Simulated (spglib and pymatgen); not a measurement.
Space group I4/mmm (No. 139); a = 4.4900 Å, b = 4.4900 Å, c = 4.1950 Å, α = 90.00°, β = 90.00°, γ = 90.00°

```tsv
atom	site	symmetry	x	y	z
Ca	2a	4/mmm	0.0000	0.0000	0.0000
```

What layers does a cut along (100) meet, and what is the surface unit cell?

Surface mesh 4.195 Å × 4.490 Å, angle 90.0°, area 18.84 Å². The stacking repeats (up to a lateral shift) every 2.245 Å. Layers (atoms within 0.1 Å grouped), per mesh:

```json
[
 {"layer": "1", "height (Å)": "0.00", "atoms": "Ca", "gap to next (Å)": "2.25"}
]
```

Structure: Materials Project mp-166, relaxed with DFT. By spglib and pymatgen, symprec 0.01 Å.
